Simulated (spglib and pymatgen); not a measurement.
FeH₂O₂: one structure

```
CELL_PARAMETERS angstrom
      3.24334     0.00000     0.00000
     -1.62167     2.80881     0.00000
      0.00000     0.00000     4.48560
ATOMIC_POSITIONS crystal
  Fe 0.00000 0.00000 0.00000
  H  0.33333 0.66667 0.55686
  H  0.66667 0.33333 0.44314
  O  0.33333 0.66667 0.77232
  O  0.66667 0.33333 0.22768
```

Question: Compute the reciprocal basis b1, b2, b3 (a_i·b_j = 2π δ_ij).

Answer: rows in 1/Å:
```
1.9373  1.1185  0.0000
0.0000  2.2370  0.0000
0.0000  0.0000  1.4007
```

Zone volume 6.070 Å⁻³.

Question: Reduce the Γ-centred 12×12×6 Monkhorst–Pack mesh by symmetry and time reversal: how many points are left?

Answer: 100 of 864.

Coordinates from mp-626680 of the Materials Project (computed, not measured). (spglib and pymatgen; tolerance 0.01 Å.)
